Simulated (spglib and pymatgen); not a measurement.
```
ScRu2
1.0
    5.10082     0.00000     0.00000
   -2.55041     4.41744     0.00000
    0.00000     0.00000     8.63021
Sc Ru
4 8
Cartesian
  0.00000   2.94496   3.72903
  2.55041   1.47248   4.90118
  2.55041   1.47248   8.04413
  0.00000   2.94496   0.58608
  0.00000   1.51942   6.47266
  2.55041   2.89802   2.15755
  3.78497   0.75971   2.15755
 -1.23456   3.65773   6.47266
  1.23456   3.65773   6.47266
  1.31585   0.75971   2.15755
  0.00000   0.00000   0.00000
  0.00000   0.00000   4.31510
```

Q: Give the reciprocal lattice vectors (with 2π) and the volume of the Brillouin zone.

A: rows in 1/Å:
```
1.2318  0.7112  0.0000
0.0000  1.4224  0.0000
0.0000  0.0000  0.7280
```

Zone volume 1.276 Å⁻³.

Q: How many irreducible k-points remain of a Γ-centred 8×8×4 mesh, with time reversal?

A: 30 of 256.

The structure is the DFT-relaxed one (GGA, GGA+U or r2SCAN) of Materials Project entry mp-567750. By spglib and pymatgen, symprec 0.01 Å.
